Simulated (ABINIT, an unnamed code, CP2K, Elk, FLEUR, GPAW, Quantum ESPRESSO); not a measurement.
**Code comparison for LiCl (Fm-3m, 2 atoms in the cell)**

Self-consistent single point.

```yaml
crystal:
  lattice:
    - [0.00000, 2.57000, 2.57000]
    - [2.57000, 0.00000, 2.57000]
    - [2.57000, 2.57000, 0.00000]
  atoms:
    - { symbol: Li, position: [0.00000, 0.00000, 0.00000] }
    - { symbol: Cl, position: [0.50000, 0.50000, 0.50000] }
```

Shared settings, as the unnamed code writes them: kpoints.mp_grid.grid = 8 8 8; scf.occupations.method = fermi_dirac; scf.occupations.width = 0.0007 Ry. Potentials and cutoffs stand in the table.

```tsv
code	model	gap on the mesh (eV)	cutoff
unnamed code	PBEsol, default PAW files made with PBE	6.093	default
ABINIT	PBEsol, norm-conserving pseudopotentials (PseudoDojo nc-sr-04 PBEsol standard)	6.094	37 Ha
Elk	PBEsol, all-electron FP-LAPW, Elk's shipped species files, default APW+lo basis	6.010	rgkmax 7
Quantum ESPRESSO	PBEsol, GBRV 1.5 ultrasoft (PBESOL) pseudopotentials	6.093	40 Ry
CP2K	PBEsol, GPW, DZVP-MOLOPT-SR-GTH basis, GTH-PBE potentials (GTH_POTENTIALS)	6.026	grid 400 Ry
FLEUR	PBEsol, all-electron FLAPW (FLEUR), scalar-relativistic valence	6.264	Kmax 4.1 1/bohr
GPAW	PBEsol, GPAW PAW datasets PBEsol (made by gpaw-setup)	6.095	500 eV
```

Gaps are read on the mesh.

The spread over the programs that give each value: gap on the mesh within 0.254 eV.

CP2K uses small atom-centred bases, whose incompleteness enters pressures, forces and empty levels differently from a plane-wave cutoff. Elk and FLEUR treat all electrons, but the usual bases taken here (sphere radii, linearisation, local orbitals, empty states) were not tested for convergence, so the values are no reference for the others. In the gap, FLEUR (by 0.171) lies more than 0.12 eV from the median of the plane-wave programs.

The starting cell has typed, rounded lattice constants, without a prior relaxation at this level.

Keys are those of the unnamed code.
